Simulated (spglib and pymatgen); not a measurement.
**S: a form to analyse**

Space group P-1 (No. 2); a = 5.609 Å, b = 9.982 Å, c = 14.838 Å, α = 95.39°, β = 99.99°, γ = 100.17°

| atom | site | symmetry | x | y | z |
|---|---|---|---|---|---|
| S | 2i | 1 | 0.0744 | 0.4311 | 0.7197 |
| S | 2i | 1 | 0.5940 | 0.0515 | 0.6747 |
| S | 2i | 1 | 0.6789 | 0.3713 | 0.0782 |
| S | 2i | 1 | 0.2833 | 0.6708 | 0.5236 |
| S | 2i | 1 | 0.9938 | 0.2991 | 0.0647 |
| S | 2i | 1 | 0.2069 | 0.4308 | 0.8575 |
| S | 2i | 1 | 0.1046 | 0.8000 | 0.5912 |
| S | 2i | 1 | 0.0973 | 0.0187 | 0.8886 |
| S | 2i | 1 | 0.5314 | 0.1719 | 0.7843 |
| S | 2i | 1 | 0.0520 | 0.1796 | 0.1687 |
| S | 2i | 1 | 0.3447 | 0.4146 | 0.6444 |
| S | 2i | 1 | 0.4700 | 0.0593 | 0.8895 |
| S | 2i | 1 | 0.4833 | 0.3937 | 0.3745 |
| S | 2i | 1 | 0.7299 | 0.0049 | 0.4212 |

Q: List the spots of the zero-order Laue zone for the beam along [010].

A: one of each Friedel pair, out to 0.39 1/Å (kinematic intensities, thin crystal, no double diffraction; above 0.5 % of the strongest):

```tsv
hkl	g (1/Å)	d (Å)	I (%)
1 0 -1	0.184	5.430	3.5
100	0.185	5.415	0.6
003	0.207	4.831	2.0
1 0 -2	0.208	4.808	1.2
101	0.209	4.778	71
1 0 -3	0.249	4.012	100
102	0.251	3.983	1.2
004	0.276	3.623	64
1 0 -4	0.301	3.324	4.3
103	0.303	3.301	19
005	0.345	2.898	5.0
1 0 -5	0.358	2.790	4.0
2 0 -1	0.362	2.760	0.6
2 0 -2	0.368	2.715	5.6
200	0.369	2.708	12
2 0 -3	0.387	2.586	6.1
```

The structure is the DFT-relaxed one (GGA, GGA+U or r2SCAN) of Materials Project entry mp-561513. (spglib and pymatgen; tolerance 0.01 Å.)
